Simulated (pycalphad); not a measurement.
CALPHAD calculation (pycalphad, COST 507 light-alloy database (1999)), 1 atm. These are 1990s assessments: newer ones move some temperatures and phases. Diffusion is slow at the low end, where real alloys seldom reach equilibrium.

Molar enthalpy of Mg-81.4Zn (at.%) in equilibrium (SER reference):

```
T (K)  H (kJ/mol)               phases
-----  ----------  -------------------
1150        29.07               liquid
1110        27.77               liquid
1070        26.44               liquid
1030        25.10               liquid
990         23.74               liquid
950         22.36               liquid
910         20.95               liquid
870         19.54               liquid
830         18.11               liquid
810         17.39               liquid
790         15.59   liquid + LAVES_C14
750         12.38   liquid + LAVES_C14
710         10.08   liquid + LAVES_C14
670          8.20   liquid + LAVES_C14
650          2.77  MG2ZN11 + LAVES_C14
630          2.19  MG2ZN11 + LAVES_C14
590          1.04  MG2ZN11 + LAVES_C14
550         -0.09  MG2ZN11 + LAVES_C14
510         -1.19  MG2ZN11 + LAVES_C14
470         -2.28  MG2ZN11 + LAVES_C14
430         -3.35  MG2ZN11 + LAVES_C14
390         -4.41  MG2ZN11 + LAVES_C14
350         -5.45  MG2ZN11 + LAVES_C14
```

Cooling from 810 K to 650 K, across the freezing range, releases 14.6 kJ/mol, or 253 J/g. The slope is 36 J/(mol K) in the liquid and 29 J/(mol K) just below the solidus, where it includes any heat of precipitation. Liquidus 804 K, solidus 654 K. Changes were sought between steps of 20 K, so a narrower field can be missed.

Database names, with the compositions (at.%) that they take in these runs: LAVES_C14: Zn 67 Mg 33; MG2ZN11: Zn 85 Mg 15.
